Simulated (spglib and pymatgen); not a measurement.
An unreduced description of a crystal follows.

```xyz
32
Lattice="11.4459 -11.4459 0.0000 -5.7229 5.7229 -9.3800 11.4459 0.0000 -18.7600" Properties=species:S:1:pos:R:3 pbc="T T T"
K     18.6537    -8.8239   -19.6752
K      5.7493    -0.3498   -17.3302
K      1.4849     5.2071   -19.6752
K      2.9435    -0.3498    -7.9502
K      5.7493    -3.2669   -12.6402
K     -4.2380     5.2071   -10.2952
K      8.5004    -7.5313    -5.6052
K     12.9308    -8.8239   -10.2952
K     11.6382    -1.8084   -24.3652
K      2.9435     2.4560   -17.3302
K     14.3893    -3.2669   -22.0202
K      8.6664    -0.3498   -22.0202
K      8.5004    -1.8084   -14.9852
K     11.4723    -3.2669   -17.3302
K     17.1952    -6.0728   -22.0202
K      0.1923     3.9145   -14.9852
Sn    -2.1158     2.3402    -8.9970
Sn     5.6335     0.3138   -13.6870
Sn     5.0857    -3.3828    -8.9970
Sn     3.0593     1.7924   -13.6870
Sn     5.6335    -5.4091    -6.9034
Sn    10.8086    -3.3828   -20.9734
Sn    -0.0895     1.7924    -6.9034
Sn     8.7822    -5.4091   -13.6870
Sn    11.3564    -3.9306   -13.6870
Sn     9.3300    -3.3828   -11.5934
Sn     9.3300    -0.2340   -18.3770
Sn    14.5052    -3.9306   -25.6634
Sn    10.8086    -5.9569   -11.5934
Sn    16.5316    -5.9569   -18.3770
Sn     3.6071    -0.2340   -11.5934
Sn    14.5052    -5.4091   -16.2834
```

Question: Find the space group, the conventional cell and the occupied Wyckoff positions.

Answer: Tetragonal, point group 4/mmm, Pearson symbol tI64; the primitive cell holds 32 atoms. Sites, in one of the equivalent choices of origin:

Space group I4₁/acd, origin choice 1 (No. 142); a = 11.446 Å, b = 11.446 Å, c = 18.760 Å, α = 90.00°, β = 90.00°, γ = 90.00°

| atom | site | symmetry | x | y | z |
|---|---|---|---|---|---|
| K | 16e | .2. | 0.2500 | 0.3629 | 0.1250 |
| K | 16f | ..2 | 0.1226 | 0.1226 | 0.2500 |
| Sn | 32g | 1 | 0.0646 | 0.1124 | 0.0558 |

Coordinates from mp-542374 of the Materials Project (computed, not measured). Analysis: spglib and pymatgen, 0.01 Å.
